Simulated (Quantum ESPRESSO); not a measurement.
# GdTlS2: which magnetic order is lowest, part 2 of 2

A self-consistent run ends on one state, which hangs on the start. Several orders of GdTlS2 are started in Quantum ESPRESSO and their energies compared.

Quantum ESPRESSO 7.5; PBE; plane waves with SSSP 1.3 efficiency PBE potentials, no spin-orbit coupling.

So far, absolute magnetization (μB): step 2 (run 1 (ferro +)) 7.04.

**3. Run 2 (antiferro q=(0,0,1/2) +−)**

This order needs a doubled cell of 8 atoms. The wavevector q is in fractions of the reciprocal vectors of the crystal's primitive cell, as the cells of these inputs are built from it; moments change sign between cells as cos(2π q·R).

Input file pw.in:

```
&CONTROL
  calculation = 'scf'
  prefix = 'pwscf'
  outdir = './tmp'
  pseudo_dir = './pseudo'
  disk_io = 'nowf'
  tprnfor = .true.
  tstress = .true.
/
&SYSTEM
  ibrav = 0
  nat = 8
  ntyp = 4
  ecutwfc = 50
  ecutrho = 400
  nbnd = 56
  occupations = 'smearing'
  smearing = 'fd'
  degauss = 0.00367493
  nspin = 2
  starting_magnetization(1) = 0.3889
  starting_magnetization(2) = -0.3889
  starting_magnetization(3) = 0
  starting_magnetization(4) = 0
/
&ELECTRONS
  conv_thr = 1.6d-08
  electron_maxstep = 150
  mixing_beta = 0.3
/
ATOMIC_SPECIES
Gd1   157.2500 Gd.paw.z_18.atompaw.wentzcovitch.v1.2.upf
Gd2   157.2500 Gd.paw.z_18.atompaw.wentzcovitch.v1.2.upf
Tl    204.3800 Tl_pbe_v1.2.uspp.F.UPF
S      32.0600 s_pbe_v1.4.uspp.F.UPF
CELL_PARAMETERS angstrom
   2.0336522388    1.1741296675    7.4869391029
  -2.0336522388    1.1741296675    7.4869391029
   0.0000000000   -4.6965186702   14.9738782058
ATOMIC_POSITIONS crystal
Gd1     0.0000000000    0.0000000000    0.0000000000
Gd2     0.0000000000    0.0000000000    0.5000000000
Tl      0.5000000000    0.5000000000    0.2500000000
Tl      0.5000000000    0.5000000000    0.7500000000
S       0.2666503400    0.2666503400    0.1333251700
S       0.2666503400    0.2666503400    0.6333251700
S       0.7333496600    0.7333496600    0.3666748300
S       0.7333496600    0.7333496600    0.8666748300
K_POINTS automatic
6 6 3 0 0 0
```

The run is started by

```bash
OMP_NUM_THREADS=1 mpirun -n 4 pw.x -nk 4 -in pw.in > pw.out
```

Log:

```text
[banner, memory and clock lines left out]
Program PWSCF v.7.5 starts

     file Gd.paw.z_18.atompaw.wentzcovitch.v1.2.upf: wavefunction(s)  6S 0P 5D 0D 4F 0F renormalized
     file Gd.paw.z_18.atompaw.wentzcovitch.v1.2.upf: wavefunction(s)  6S 0P 5D 0D 4F 0F renormalized
     Message from routine setup:
     using ibrav=0 with symmetry is DISCOURAGED, use correct ibrav instead

     bravais-lattice index     =            0
     lattice parameter (alat)  =      14.8279  a.u.
     unit-cell volume          =    1447.6877 (a.u.)^3
     number of atoms/cell      =            8
     number of atomic types    =            4
     number of electrons       =        86.00
     number of Kohn-Sham states=           56
     kinetic-energy cutoff     =      50.0000  Ry
     charge density cutoff     =     400.0000  Ry
     scf convergence threshold =      1.6E-08
     mixing beta               =       0.3000
     number of iterations used =            8  plain     mixing
     Exchange-correlation=  SLA  PW   PBX  PBC
                           (   1   4   3   4   0   0   0)

     celldm(1)=  14.827858  celldm(2)=   0.000000  celldm(3)=   0.000000
     celldm(4)=   0.000000  celldm(5)=   0.000000  celldm(6)=   0.000000

     crystal axes: (cart. coord. in units of alat)
               a(1) = (   0.259177   0.149636   0.954168 )
               a(2) = (  -0.259177   0.149636   0.954168 )
               a(3) = (   0.000000  -0.598545   1.908336 )

     reciprocal axes: (cart. coord. in units 2 pi/alat)
               b(1) = (  1.929181  1.113813  0.349345 )
               b(2) = ( -1.929181  1.113813  0.349345 )
               b(3) = (  0.000000 -1.113813  0.174672 )

     PseudoPot. # 1 for Gd read from file:
     Gd.paw.z_18.atompaw.wentzcovitch.v1.2.upf
     Pseudo is Projector augmented-wave + core cor, Zval = 18.0

     PseudoPot. # 2 for Gd read from file:
     Gd.paw.z_18.atompaw.wentzcovitch.v1.2.upf
     Pseudo is Projector augmented-wave + core cor, Zval = 18.0

     PseudoPot. # 3 for Tl read from file:
     Tl_pbe_v1.2.uspp.F.UPF
     Pseudo is Ultrasoft + core correction, Zval = 13.0

     PseudoPot. # 4 for S  read from file:
     s_pbe_v1.4.uspp.F.UPF
     Pseudo is Ultrasoft + core correction, Zval =  6.0

     atomic species   valence    mass     pseudopotential
     Gd1              18.00   157.25000     Gd( 1.00)
     Gd2              18.00   157.25000     Gd( 1.00)
     Tl               13.00   204.38000     Tl( 1.00)
     S                 6.00    32.06000     S ( 1.00)

     Starting magnetic structure
     atomic species   magnetization
     Gd1             0.389
     Gd2            -0.389
     Tl              0.000
     S               0.000

      4 Sym. Ops., with inversion, found

   Cartesian axes

     site n.     atom                  positions (alat units)
         1        Gd1    tau(   1) = (   0.0000000   0.0000000   0.0000000  )
         2        Gd2    tau(   2) = (   0.0000000  -0.2992723   0.9541678  )
         3        Tl     tau(   3) = (   0.0000000  -0.0000000   1.4312516  )
         4        Tl     tau(   4) = (   0.0000000  -0.2992723   2.3854194  )
         5        S      tau(   5) = (  -0.0000000  -0.0000000   0.7632875  )
         6        S      tau(   6) = (  -0.0000000  -0.2992723   1.7174552  )
         7        S      tau(   7) = (  -0.0000000  -0.0000000   2.0992158  )
         8        S      tau(   8) = (  -0.0000000  -0.2992723   3.0533835  )

     number of k points=    34  Fermi-Dirac smearing, width (Ry)=  0.0037
                       cart. coord. in units 2pi/alat
        k(    1) = (   0.0000000   0.0000000   0.0000000), wk =   0.0092593
        k(    2) = (   0.0000000  -0.3712710   0.0582241), wk =   0.0185185
        k(    3) = (  -0.3215301   0.1856355   0.0582241), wk =   0.0370370
        k(    4) = (  -0.3215301  -0.1856355   0.1164482), wk =   0.0370370
        k(    5) = (  -0.3215301   0.5569065   0.0000000), wk =   0.0370370
        [... 29 further k-points ...]

     Dense  grid:   195625 G-vectors     FFT dimensions: (  96,  96, 192)

     Smooth grid:    69133 G-vectors     FFT dimensions: (  72,  72, 135)

     Generating pointlists ...
     new r_m :   0.1464 (alat units)  2.1711 (a.u.) for type    1
     new r_m :   0.1464 (alat units)  2.1711 (a.u.) for type    2
     new r_m :   0.1708 (alat units)  2.5328 (a.u.) for type    3
     new r_m :   0.1464 (alat units)  2.1711 (a.u.) for type    4

     Initial potential from superposition of free atoms

     starting charge      85.9798, renormalised to      86.0000

     negative rho (up, down):  5.041E-02 5.041E-02
     Starting wfcs are   98 randomized atomic wfcs
     Checking if some PAW data can be deallocated...

     Self-consistent Calculation

     iteration #  1     ecut=    50.00 Ry     beta= 0.30
     Davidson diagonalization with overlap
     ethr =  1.00E-02,  avg # of iterations =  2.0

     negative rho (up, down):  5.032E-02 5.035E-02

     total energy              =   -1754.80759074 Ry
     estimated scf accuracy    <       0.95759307 Ry

     total magnetization       =    -0.12 Bohr mag/cell
     absolute magnetization    =    13.92 Bohr mag/cell

     iteration #  2     ecut=    50.00 Ry     beta= 0.30
     Davidson diagonalization with overlap
     ethr =  1.11E-03,  avg # of iterations =  2.1

     negative rho (up, down):  5.020E-02 5.023E-02

     total energy              =   -1755.03453469 Ry
     estimated scf accuracy    <       0.37446809 Ry

     total magnetization       =     0.00 Bohr mag/cell
     absolute magnetization    =    14.38 Bohr mag/cell

     [... further iterations left out ...]

     iteration # 13     ecut=    50.00 Ry     beta= 0.30
     Davidson diagonalization with overlap
     ethr =  1.14E-10,  avg # of iterations =  5.6

     negative rho (up, down):  4.980E-02 4.980E-02

     total energy              =   -1755.20327381 Ry
     estimated scf accuracy    <       0.00000006 Ry

     total magnetization       =    -0.00 Bohr mag/cell
     absolute magnetization    =    14.06 Bohr mag/cell

     iteration # 14     ecut=    50.00 Ry     beta= 0.30
     Davidson diagonalization with overlap
     ethr =  7.45E-11,  avg # of iterations =  4.8

     negative rho (up, down):  4.980E-02 4.980E-02

     Magnetic moment per site  (integrated on atomic sphere of radius R)
     atom   1 (R=0.146)  charge= 15.1013  magn=  6.8883
     atom   2 (R=0.146)  charge= 15.1013  magn= -6.8883
     atom   3 (R=0.171)  charge= 11.4001  magn=  0.0000
     atom   4 (R=0.171)  charge= 11.4001  magn=  0.0000
     atom   5 (R=0.146)  charge=  5.0719  magn= -0.0023
     atom   6 (R=0.146)  charge=  5.0719  magn=  0.0023
     atom   7 (R=0.146)  charge=  5.0719  magn=  0.0023
     atom   8 (R=0.146)  charge=  5.0719  magn= -0.0023

     End of self-consistent calculation

     [... lines left out ...]
     the Fermi energy is     8.5662 ev

!    total energy              =   -1755.20327393 Ry
     estimated scf accuracy    <          3.7E-09 Ry
     smearing contrib. (-TS)   =      -0.00000010 Ry
     internal energy E=F+TS    =   -1755.20327382 Ry

     The total energy is F=E-TS. E is the sum of the following terms:
     one-electron contribution =    -327.23812980 Ry
     hartree contribution      =     217.35435300 Ry
     xc contribution           =    -205.32367908 Ry
     ewald contribution        =    -508.88766049 Ry
     one-center paw contrib.   =    -931.10815745 Ry

     total magnetization       =     0.00 Bohr mag/cell
     absolute magnetization    =    14.05 Bohr mag/cell

     convergence has been achieved in  14 iterations

     negative rho (up, down):  4.980E-02 4.980E-02

     Forces acting on atoms (cartesian axes, Ry/au):

     atom    1 type  1   force =     0.00000000    0.00000000    0.00000000
     atom    2 type  2   force =     0.00000000    0.00000000    0.00000000
     atom    3 type  3   force =     0.00000000    0.00000468    0.00001532
     atom    4 type  3   force =    -0.00000000   -0.00000468   -0.00001532
     atom    5 type  4   force =     0.00000000   -0.00021062    0.00013487
     atom    6 type  4   force =    -0.00000000   -0.00020888    0.00013418
     atom    7 type  4   force =    -0.00000000    0.00020888   -0.00013418
     atom    8 type  4   force =     0.00000000    0.00021062   -0.00013487

     Total force =     0.000499     Total SCF correction =     0.000050

     Computing stress (Cartesian axis) and pressure

     negative rho (up, down):  4.980E-02 4.980E-02
          total   stress  (Ry/bohr**3)                   (kbar)     P=        5.46
   0.00004199  -0.00000000   0.00000000            6.18       -0.00        0.00
   0.00000000   0.00004087   0.00000154            0.00        6.01        0.23
  -0.00000000   0.00000154   0.00002849           -0.00        0.23        4.19
```

Wall time 18 min (4 MPI ranks of Arm Neoverse V1, shared host); peak memory 3.5 GiB.

Spin moment in the atom's sphere by atom:

```csv
atom,spin moment in the atom's sphere (μB)
Gd1,6.89
Gd2,-6.89
Tl3,0.00
Tl4,0.00
S5,0.00
S6,0.00
S7,0.00
S8,0.00
```

Numbers from this step:

```yaml
smearing_term_ts: 1.41e-6 eV
pressure: 0.546 GPa
magnetization: 0 μB
absolute_magnetization: 14.05 μB
final_state: antiferromagnetic
```

Spin density in the ac plane at fractional y = 0.000, with atoms of Gd within 0.2 Å of it.

Ten even steps from '_' (-8.77 × 1e0 e/Å³) to '@' (8.77 × 1e0 e/Å³), each cell a mean:
```
%%@@##++++++++++++==++++++++++++++++++++++**
++******++++++++++========++++++++++++++++++
++++++++++++++++++++========++++++++++++++++
++++++++++++++++++++==========++++++====++++
====++++++++++++++++++++======++++++++======
==============++++++++++====++++++++++++++==
++++============++++============++++++++++++
++++++========++++++++======================
==============++++++++++====================
==================++++++++==================
====================++++++============::::--
..--====================================::__
..__::============++======================--
==------==========++++++++==================
====================++++++++================
====================++++++++++======++++====
++++====================++++++========++++++
++++++++++++++==========++++==============++
====++++++++++++====++++++++++++============
======++++++++========++++++++++++++++++++++
++++++++++++++==========++++++++++++++++++++
++++++++++++++++++========++++++++++++++++++
++++++++++++++++++++======++++++++++++####**
%%**++++++++++++++++++++++++++++++++++++##@@
```
Columns run along a (7.8 Å), rows up along c (15.7 Å). Atoms in or near the plane, at fractional coordinates: Gd at (0.00, 0.00), Gd at (0.00, 0.50).

Valence density in the ac plane at fractional y = 0.000, with atoms of Gd within 0.2 Å of it. It is the smooth field of the valence electrons, not physical close to the nuclei.

Values in units of 1e0 e/Å³, 13 rows by 16 columns, each cell a mean:
```
6.3 7.2 3.5 0.7 0.2 0.1 0.1 0.1 0.1 0.0 0.0 0.0 0.0 0.0 0.3 2.2
0.1 0.4 1.1 1.0 0.4 0.2 0.2 0.3 0.3 0.2 0.1 0.1 0.0 0.0 0.0 0.0
0.0 0.1 0.2 0.3 0.3 0.2 0.1 0.2 0.3 0.5 0.5 0.3 0.1 0.1 0.0 0.0
0.0 0.0 0.1 0.2 0.3 0.5 0.4 0.2 0.1 0.1 0.2 0.3 0.3 0.2 0.1 0.0
0.0 0.0 0.0 0.0 0.1 0.2 0.3 0.4 0.4 0.2 0.2 0.3 0.4 0.4 0.2 0.1
0.7 0.1 0.0 0.0 0.0 0.0 0.1 0.1 0.1 0.2 0.2 0.2 0.8 2.9 4.8 3.1
9.6 5.4 1.2 0.1 0.1 0.1 0.0 0.0 0.0 0.0 0.0 0.0 0.1 0.3 2.6 7.7
1.2 3.3 3.4 1.4 0.4 0.2 0.2 0.2 0.1 0.1 0.0 0.0 0.0 0.0 0.0 0.2
0.1 0.1 0.2 0.3 0.3 0.2 0.2 0.3 0.4 0.4 0.3 0.1 0.1 0.0 0.0 0.0
0.0 0.1 0.1 0.3 0.4 0.3 0.2 0.1 0.2 0.3 0.5 0.4 0.3 0.1 0.1 0.0
0.0 0.0 0.0 0.1 0.2 0.4 0.5 0.4 0.3 0.1 0.1 0.2 0.3 0.2 0.1 0.1
0.1 0.0 0.0 0.0 0.0 0.1 0.1 0.2 0.3 0.3 0.2 0.3 0.9 1.6 1.2 0.3
5.2 1.2 0.1 0.0 0.0 0.0 0.0 0.0 0.1 0.1 0.1 0.1 0.3 1.8 6.0 8.5
```
Columns run along a (7.8 Å), rows up along c (15.7 Å). Atoms in or near the plane, at fractional coordinates: Gd at (0.00, 0.00), Gd at (0.00, 0.50).

**4. Run 3 (no spin polarisation)**

Input file pw.in:

```
&CONTROL
  calculation = 'scf'
  prefix = 'pwscf'
  outdir = './tmp'
  pseudo_dir = './pseudo'
  disk_io = 'nowf'
  tprnfor = .true.
  tstress = .true.
/
&SYSTEM
  ibrav = 0
  nat = 4
  ntyp = 3
  ecutwfc = 50
  ecutrho = 400
  nbnd = 30
  occupations = 'smearing'
  smearing = 'fd'
  degauss = 0.00367493
/
&ELECTRONS
  conv_thr = 8d-09
  electron_maxstep = 150
  mixing_beta = 0.3
/
ATOMIC_SPECIES
Gd    157.2500 Gd.paw.z_18.atompaw.wentzcovitch.v1.2.upf
Tl    204.3800 Tl_pbe_v1.2.uspp.F.UPF
S      32.0600 s_pbe_v1.4.uspp.F.UPF
CELL_PARAMETERS angstrom
   2.0336522388    1.1741296675    7.4869391029
  -2.0336522388    1.1741296675    7.4869391029
   0.0000000000   -2.3482593351    7.4869391029
ATOMIC_POSITIONS crystal
Gd      0.0000000000    0.0000000000    0.0000000000
Tl      0.5000000000    0.5000000000    0.5000000000
S       0.2666503400    0.2666503400    0.2666503400
S       0.7333496600    0.7333496600    0.7333496600
K_POINTS automatic
6 6 6 0 0 0
```

Log:

```text
     [... lines left out ...]
Program PWSCF v.7.5 starts
     [... lines left out ...]
     number of atoms/cell      =            4
     [... lines left out ...]
     number of electrons       =        43.00
     number of Kohn-Sham states=           30
     kinetic-energy cutoff     =      50.0000  Ry
     charge density cutoff     =     400.0000  Ry
     scf convergence threshold =      8.0E-09
     [... lines left out ...]
     12 Sym. Ops., with inversion, found
     [... lines left out ...]
     number of k points=    32  Fermi-Dirac smearing, width (Ry)=  0.0037
     [... lines left out ...]
     iteration # 30     ecut=    50.00 Ry     beta= 0.30
     [... lines left out ...]
     the Fermi energy is     8.0302 ev
!    total energy              =    -877.03108329 Ry
     estimated scf accuracy    <          2.8E-09 Ry
     smearing contrib. (-TS)   =      -0.01489423 Ry
     [... lines left out ...]
     convergence has been achieved in  30 iterations
     [... lines left out ...]
     Total force =     0.010592     Total SCF correction =     0.000052
     [... lines left out ...]
          total   stress  (Ry/bohr**3)                   (kbar)     P=       -4.81
     [... lines left out ...]
```

Elapsed: 4.3 min, on 4 MPI ranks; peak memory 1.5 GiB; 17 min of CPU time.

Read from the output:

```yaml
smearing_term_ts: 0.2026 eV
pressure: -0.4813 GPa
final_state: non-magnetic (no spin polarisation)
```

**5. Ranking**

An order is kept where moments of 0.15 μB or more survive with the typed signs; meshes match where a doubled cell samples the same k points as the first cell.

Orders:

```csv
start,final state,typed order kept,energy over the lowest (meV a seeded atom),largest site moment (μB),net moment (μB a cell of the first run),mesh matched,CPU time (s)
ferro +,ferromagnetic,yes,5.707,6.895,7,yes,994.9
"antiferro q=(0,0,1/2) +-",antiferromagnetic,yes,0,6.888,0,yes,4332
no spin polarisation,non-magnetic,-,7763,0,0,yes,1022
```

**6. Results**

```yaml
lowest_state_found: antiferromagnetic (from antiferro q=(0,0,1/2) +-)
largest_site_moment: 6.89 μB
next_state_with_moments: ferromagnetic, 5.71 meV a seeded atom higher
state_without_moments: 7763 meV a seeded atom higher
```

In words: Forming the moments gains more than four times the spread of the orders, as local moments do. Only these 3 starts were compared; other wavevectors, canted and longer-period orders were not. The 4f shell is half filled, so the spin-only picture is fair. Without a U the 4f states are treated as itinerant, which they seldom are.

[Logs and program files are shortened in this print: banners, set-up blocks, solver, clock and traceback lines can be left out without a mark of their own.]

[Logs are printed without paths, hosts, clocks, repeated set-up lines and the standing remarks that a program may print on its own settings, such as how far it seeks lower states.]

[Hosts, paths, dates, database ids (printed as entryN), source tags and the programs' standing remarks are cut or masked in the printed files.]

[Where a cell is said to come from a database of computed structures, the database is the Materials Project.]
